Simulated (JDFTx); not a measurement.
An input for a modified build of JDFTx (CaPd(100), linear PCM (GLSSA13), water, 1 M NaF; bohr, hartree) and the course of its log:

```
lattice \
  6.6247939778 0.0000000000 0.0000000000 \
  0.0000000000 6.6247939778 0.0000000000 \
  0.0000000000 0.0000000000 36.8496594302
coords-type Lattice
ion Ca 0.0000000000 0.0000000000 -0.0869065111 0
ion Ca 0.0000000000 0.0000000000 0.0869065111 0
ion Pd 0.5000000000 0.5000000000 0.0000000000 0
ion-species pseudo/ca_pbe_v1.upf
ion-species pseudo/pd_pbe_v1.4.upf
elec-cutoff 20 100
elec-ex-corr gga-PBE
coulomb-interaction Slab 001
coulomb-truncation-embed 0 0 0
kpoint-folding 6 6 1
elec-smearing Fermi 0.01
elec-n-bands 27
electronic-scf nIterations 100 energyDiffThreshold 1e-08
fluid LinearPCM
pcm-variant GLSSA13
fluid-solvent H2O
fluid-cation Na+ 1
fluid-anion F- 1
fluid-minimize nIterations 400 knormThreshold 1e-12
wavefunction read vac.wfns
elec-initial-eigenvals vac.eigenvals
dump-name f0.$VAR
dump End State Ecomponents EigStats BandEigs Forces ElecDensity IonicPositions Fillings Kpoints Dtot FluidDebug BoundCharge FluidDensity
```

```
[one cycle in 5 is shown, and the last three; fluid-solver lines are left out]
	FillingsUpdate:  mu: -0.086801923  nElectrons: 36.000000
SCF: Cycle:  0   F: -169.790350334006945   dF: -1.914e-03   |Residual|: 5.314e-03   |deigs|: 1.514e-03
	FillingsUpdate:  mu: -0.067425098  nElectrons: 36.000000
SCF: Cycle:  5   F: -169.793467792147709   dF: -8.553e-06   |Residual|: 3.808e-03   |deigs|: 1.570e-03
	FillingsUpdate:  mu: -0.071411151  nElectrons: 36.000000
SCF: Cycle: 10   F: -169.789894628761033   dF: +1.433e-04   |Residual|: 1.546e-02   |deigs|: 1.730e-03
	FillingsUpdate:  mu: -0.078138445  nElectrons: 36.000000
SCF: Cycle: 15   F: -169.792222566262438   dF: -2.883e-03   |Residual|: 9.085e-03   |deigs|: 7.828e-03
	FillingsUpdate:  mu: -0.068907069  nElectrons: 36.000000
SCF: Cycle: 20   F: -169.793460010253568   dF: -3.110e-04   |Residual|: 4.375e-03   |deigs|: 2.473e-03
	FillingsUpdate:  mu: -0.068656705  nElectrons: 36.000000
SCF: Cycle: 25   F: -169.794068787246857   dF: -8.241e-04   |Residual|: 3.227e-03   |deigs|: 3.824e-03
	FillingsUpdate:  mu: -0.066456901  nElectrons: 36.000000
SCF: Cycle: 30   F: -169.793442253137471   dF: -5.443e-04   |Residual|: 5.313e-03   |deigs|: 2.882e-03
	FillingsUpdate:  mu: -0.066997984  nElectrons: 36.000000
SCF: Cycle: 35   F: -169.794008830165467   dF: -9.109e-04   |Residual|: 4.665e-03   |deigs|: 1.665e-02
	FillingsUpdate:  mu: -0.037908871  nElectrons: 36.000000
SCF: Cycle: 40   F: -169.752424331647489   dF: +1.112e-02   |Residual|: 2.639e-02   |deigs|: 3.637e-03
	FillingsUpdate:  mu: -0.058811935  nElectrons: 36.000000
SCF: Cycle: 45   F: -169.794947783008411   dF: -1.670e-03   |Residual|: 4.293e-03   |deigs|: 8.382e-03
	FillingsUpdate:  mu: -0.044971439  nElectrons: 36.000000
SCF: Cycle: 50   F: -169.792280545432448   dF: +1.778e-03   |Residual|: 8.989e-03   |deigs|: 1.033e-02
	FillingsUpdate:  mu: -0.050927973  nElectrons: 36.000000
SCF: Cycle: 55   F: -169.793656285316843   dF: -2.318e-03   |Residual|: 6.985e-03   |deigs|: 5.289e-03
	FillingsUpdate:  mu: -0.051158876  nElectrons: 36.000000
SCF: Cycle: 60   F: -169.791372169378604   dF: -3.257e-03   |Residual|: 8.000e-03   |deigs|: 3.394e-03
	FillingsUpdate:  mu: -0.044940878  nElectrons: 36.000000
SCF: Cycle: 65   F: -169.789510580678382   dF: +2.006e-03   |Residual|: 1.194e-02   |deigs|: 2.446e-03
	FillingsUpdate:  mu: -0.037359116  nElectrons: 36.000000
SCF: Cycle: 70   F: -169.783080841489181   dF: +6.103e-04   |Residual|: 1.548e-02   |deigs|: 1.368e-03
	FillingsUpdate:  mu: -0.045569772  nElectrons: 36.000000
SCF: Cycle: 75   F: -169.793866838265501   dF: -9.105e-04   |Residual|: 7.277e-03   |deigs|: 9.840e-04
	FillingsUpdate:  mu: -0.052032051  nElectrons: 36.000000
SCF: Cycle: 80   F: -169.795382984724597   dF: +9.150e-04   |Residual|: 9.716e-03   |deigs|: 6.629e-04
	FillingsUpdate:  mu: -0.048316233  nElectrons: 36.000000
SCF: Cycle: 85   F: -169.792688733956169   dF: +1.029e-03   |Residual|: 8.236e-03   |deigs|: 1.619e-03
	FillingsUpdate:  mu: -0.050818668  nElectrons: 36.000000
SCF: Cycle: 90   F: -169.794469011067122   dF: +1.726e-03   |Residual|: 6.187e-03   |deigs|: 3.998e-03
	FillingsUpdate:  mu: -0.050663320  nElectrons: 36.000000
SCF: Cycle: 95   F: -169.793721918997591   dF: +3.008e-03   |Residual|: 1.151e-02   |deigs|: 2.405e-03
	FillingsUpdate:  mu: -0.044563429  nElectrons: 36.000000
SCF: Cycle: 97   F: -169.790241998355498   dF: -1.179e-03   |Residual|: 1.007e-02   |deigs|: 2.332e-03
	FillingsUpdate:  mu: -0.044923199  nElectrons: 36.000000
SCF: Cycle: 98   F: -169.791025837618918   dF: -7.838e-04   |Residual|: 9.446e-03   |deigs|: 6.326e-04
	FillingsUpdate:  mu: -0.046369258  nElectrons: 36.000000
SCF: Cycle: 99   F: -169.793220787934501   dF: -2.195e-03   |Residual|: 7.711e-03   |deigs|: 2.736e-03
SCF: None of the convergence criteria satisfied after 100 iterations.
IonicMinimize: Iter:   0  F: -169.793220787934501  |grad|_K:  0.000e+00
IonicMinimize: Converged (|grad|_K<1.000000e-04).
```

This run gave no converged result. The electronic loop ended without meeting its threshold, so the last energy, levels and forces aren't results.
